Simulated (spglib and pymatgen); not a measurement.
Simulated powder pattern, Fe Kα, λ = 1.93735 Å (kinematic, ideal powder, no thermal factors, no anomalous dispersion; the 14 strongest lines at most, above 1 %, up to 2θ = 90°):

| 2θ (°) | I/Imax (%) |
|---|---|
| 7.99 | 18 |
| 16.02 | 17 |
| 29.35 | 24 |
| 30.46 | 12 |
| 33.61 | 41 |
| 38.34 | 100 |
| 40.77 | 39 |
| 41.98 | 97 |
| 59.95 | 51 |
| 60.87 | 33 |
| 71.36 | 9.8 |
| 74.27 | 31 |
| 75.49 | 18 |
| 75.87 | 26 |

Problem. Which structure gives this pattern?
A) Rb3Mn2Br7, I4/mmm (No. 139), a = b = 5.4084 Å, c = 27.8118 Å, α = β = γ = 90.00°
B) RbMnSe2, I-4m2 (No. 119), a = b = 4.0436 Å, c = 14.1341 Å, α = β = γ = 90.00°
C) Rb2MnF5, P4/mmm (No. 123), a = b = 5.9855 Å, c = 4.1637 Å, α = β = γ = 90.00°
D) RbMnF3, Pm-3m (No. 221), a = b = c = 4.2325 Å, α = β = γ = 90.00°

Solution. A, Rb3Mn2Br7, I4/mmm (No. 139), a = b = 5.4084 Å, c = 27.8118 Å, α = β = γ = 90.00°

Other candidates: Rb2MnF5, DFT-relaxed, Materials Project mp-555014; RbMnSe2, DFT-relaxed, Materials Project mp-29744; RbMnF3, DFT-relaxed, Materials Project mp-558749.

Structure: Materials Project mp-28002, relaxed with DFT. Worked out with spglib and pymatgen to 0.01 Å.
